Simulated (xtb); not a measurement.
HNa, charge -1, doublet, at the geometry of the source list (GFN-xTB shapes and energies of metal compounds can be far from the true ones) (a state made from the parent by changing its charge; the spin is typed, not shown lowest); GFN0-xTB (xtb 6.7.1).

The xtb input:
```
$ xtb mol.xyz --gfn 0 --chrg -1 --uhf 1 --acc 0.1 --json

# file mol.xyz
2

Na     0.43450000     0.13180000    -0.63540000
H     -0.43450000    -0.13180000     0.63540000
```

The log (banner, timings and long lists left out):

```
   ID    Z sym.   atoms
    1   11 Na     1
    2    1 H      2

           -------------------------------------------------
          |                Calculation Setup                |
           -------------------------------------------------

           -------------------------------------------------
          |                 G F N 0 - x T B                 |
           -------------------------------------------------

          ...................................................
          :                      SETUP                      :
          :.................................................:
          :  # basis functions                   6          :
          :  # atomic orbitals                   6          :
          :  # shells                            4          :
          :  # electrons                         3          :
          :  electronic temp.          300.0000000     K    :
          :  accuracy                    0.1000000          :
          :  -> integral cutoff          0.3500000E+02      :
          :  -> integral neglect         0.1000000E-08      :
          ...................................................

         :::::::::::::::::::::::::::::::::::::::::::::::::::::
         ::                     SUMMARY                     ::
         :::::::::::::::::::::::::::::::::::::::::::::::::::::
         :: total energy              -2.047829543252 Eh    ::
         :: gradient norm              0.040285760903 Eh/a0 ::
         :: HOMO-LUMO gap              3.815862522789 eV    ::
         ::.................................................::
         :: H0 energy                 -1.208564663435 Eh    ::
         :: repulsion energy           0.005187753591 Eh    ::
         :: electrostat energy        -0.843678418687 Eh    ::
         :: -> Gsolv                   0.000000000000 Eh    ::
         ::    -> Gsasa                0.000000000000 Eh    ::
         ::    -> Gshift               0.000000000000 Eh    ::
         :: dispersion energy         -0.000774214720 Eh    ::
         :: short-range corr.          0.000000000000 Eh    ::
         :: add. restraining           0.000000000000 Eh    ::
         :: total charge              -1.000000000000 e     ::
         :::::::::::::::::::::::::::::::::::::::::::::::::::::

           -------------------------------------------------
          |                Property Printout                |
           -------------------------------------------------

    * Orbital Energies and Occupations

         #    Occupation            Energy/Eh            Energy/eV
      -------------------------------------------------------------
         1        2.0000           -0.4689732             -12.7614
         2        1.0000           -0.2706184              -7.3639 (HOMO)
         3                         -0.1303880              -3.5480 (LUMO)
         4                         -0.1303880              -3.5480
         5                         -0.1089760              -2.9654
         6                          0.0548128               1.4915
      -------------------------------------------------------------
                  HL-Gap            0.1402304 Eh            3.8159 eV
             Fermi-level            0.0000000 Eh            0.0000 eV

     #   Z          covCN         q      C6AA      α(0)
     1  11 Na       0.805     0.002   119.723    34.680
     2   1 H        0.805    -1.002  1255.305    55.650

 Mol. C6AA /au·bohr⁶  :       1947.060222
 Mol. C8AA /au·bohr⁸  :      53439.939127
 Mol. α(0) /au        :         90.330532

Wiberg/Mayer (AO) data.
largest (>0.10) Wiberg bond orders for each atom

 ---------------------------------------------------------------------------
     #   Z sym  total        # sym  WBO       # sym  WBO       # sym  WBO
 ---------------------------------------------------------------------------
     1  11 Na   0.577 --     2 H    0.577
     2   1 H    0.577 --     1 Na   0.577
 ---------------------------------------------------------------------------

Topologies differ in total number of bonds
Writing topology from bond orders to xtbtopo.mol

 dipole moment from electron density (au)
     X       Y       Z
  -0.0685  -0.0208   0.1002  total (Debye):    0.313

           -------------------------------------------------
          | TOTAL ENERGY               -2.047829543252 Eh   |
          | GRADIENT NORM               0.040285760903 Eh/α |
          | HOMO-LUMO GAP               3.815862522789 eV   |
           -------------------------------------------------

normal termination of xtb
```
